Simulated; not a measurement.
Worked example: self-consistent single point of LiH (Fm-3m, 2 atoms in the cell) in the unnamed code.

Method: PBE0, default PAW files made with PBE (plane waves; the unnamed code).

```xyz
2
Lattice="0.0000 1.9891 1.9891 1.9891 0.0000 1.9891 1.9891 1.9891 0.0000" Properties=species:S:1:pos:R:3 pbc="T T T"
Li     0.0000     0.0000     0.0000
H      1.9891     1.9891     1.9891
```

Reference input (self-consistent single point, DFT, PBE0, plane waves, default PAW files made with PBE): basis.ecutwfc = 420 eV; kpoints.mp_grid.grid = 7 7 7; hamiltonian.xc = pbe0; hamiltonian.pseudopotentials = {kind: paw} (the program's default PAW files); scf.occupations.method = fermi_dirac; scf.occupations.width = 0.02 eV. This run's input differs from it in these lines:

Input for the unnamed code:
```diff
@@ -9,3 +9,3 @@
 basis:
-  ecutwfc: 420.0
+  ecutwfc: 295.0
 kpoints:
```

The program printed (abridged):

```
   [... inner SCF lines left out ...]
SCF 1 stopped early in 2 iterations: F = -221.363958 eV  dr2 = 6.83e-5
Functional: x = 0.75 pbe(κ = 0.804, μ = 0.2195149727645171) + 0.25 exact, c = pbe(β = 0.06672455060314922)
Exchange kernel: α = 0.2500, full range, Wigner–Seitz truncation, v(0) = 10669.0029 eV·Å³, q-mesh 7×7×7, nearest image of the exchange supercell L = 19.69 Å, …
SCF 2 stopped early in 6 iterations: F = -221.557128 eV  dr2 = 8.33e-7
hybrid outer 1: dexx = +1.064e-3 eV, tail = 3.58e-6 eV
Exchange kernel: α = 0.2500, full range, Wigner–Seitz truncation, v(0) = 10669.0029 eV·Å³, q-mesh 7×7×7, nearest image of the exchange supercell L = 19.69 Å, …
SCF 3 converged in 2 iterations: F = -221.557145 eV  dr2 = 5.44e-9
hybrid outer 2: dexx = +2.053e-8 eV, tail = 1.20e-8 eV, Δε = 1.93e-3 eV (about 1.82e-4 eV left of the loop's levels)
hybrid SCF converged: 2 outer / 8 inner (+2 warm-up), last move |dexx| = 2.05e-8 eV, tail = 1.20e-8 eV
Stability not checked (fock_operator)
Free energy (F): -221.557145 eV
Frozen-core exchange: fock
Internal energy: -221.557145 eV  (E = F + TS)
E sigma→0 (E₀):  -221.557145 eV
Fermi energy:    2.269928 eV
--- Forces (eV/Å), atoms counted from 1 ---
  atom   1  Li     0.00000000    -0.00000000    -0.00000000
  atom   2  H      0.00000000    -0.00000000    -0.00000000
--- Stress (GPa, compression-positive) ---
        0.531070      -0.000000       0.000000
       -0.000000       0.531070      -0.000000
        0.000000      -0.000000       0.531070
  P = ⅓ Tr σ = 0.5311 GPa (5.311 kbar)
  The stress holds the Pulay correction. Without it, at fixed plane waves, as pw.x and ABINIT print it: P = -0.8162 GPa
```

The run converged, with 10 iterations in all over 3 SCF loops. Against the reference run the free energy rises by 12.1 meV/atom, the pressure goes from 0.37 to 0.53 GPa and the gap on the mesh goes from 5.199 to 5.188 eV.

The starting cell comes from a database of computed structures (which also holds hypothetical and non-ambient phases and stackings), without a prior relaxation at this level. Its lattice was rescaled by a random factor within 2.5 % of one. The unnamed code's pressure includes its estimate of the finite-basis (Pulay) stress. Without the estimate this run gives -0.82 GPa. The cutoff lies below the one recommended for these files.
